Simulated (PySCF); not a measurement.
Gas-phase reaction: AlOF → AlO + F

Method: PySCF energies plus ideal-gas RRHO corrections (1 bar). Table values come from the NASA 1993 polynomials. After a fit of one offset per element over all species, the range-separated, M06-2X, PBE0/def2-QZVP and CCSD(T)/def2-TZVPP enthalpies, where run, lie to one side of the table for AlOF (+153 kJ/mol): a fault of the table's entry, another state or a shared error of the levels is possible; this was not checked at source. S°(298 K) at PBE0/def2-TZVP differs from the NASA 1993 table for AlOF (+8 J/mol/K); whether the harmonic model or the table's entry is off was not settled. † marks an energy on the PBE0/def2-TZVP geometry and frequencies; other levels use their own. 6-31G* has spherical d functions here. Open shells (unrestricted): AlO (multiplicity 2), F (multiplicity 2, electronic degeneracy 6); the rest are closed-shell singlets. Spin-orbit splitting is ignored; it lowers the true energy and changes the entropy of F. B3LYP is the form with VWN-RPA correlation. For this reaction the table lies outside the span of B3LYP, M06-2X, PBE0, r2SCAN, ωB97M-V, ωB97X-V in their largest bases here; which side is off was not settled. The harmonic model lacks anharmonicity and excited electronic states, which grow with temperature; levels with a mode under 35 cm⁻¹ are left out. The table's entry may be an old estimate for AlOF, AlO (not checked at source).

log10 K (1 bar standard state):

| T (K) | table | B3LYP/6-31G* | B3LYP/def2-TZVP† | M06-2X/def2-TZVP† | PBE0/def2-QZVP† |
|---|---|---|---|---|---|
| 500 | -68.7 | -49.6 | -51.0 | -52.2 | -50.9 |
| 1200 | -24.3 | -16.6 | -17.2 | -17.7 | -17.1 |
| 1600 | -16.4 | -10.7 | -11.1 | -11.5 | -11.1 |
| 1800 | -13.7 | -8.8 | -9.1 | -9.5 | -9.1 |
| 2500 | -7.8 | -4.4 | -4.7 | -4.9 | -4.7 |
Ten kJ in ΔG° is worth 1.04 decades in K at 500 K and 0.21 at 2500 K.
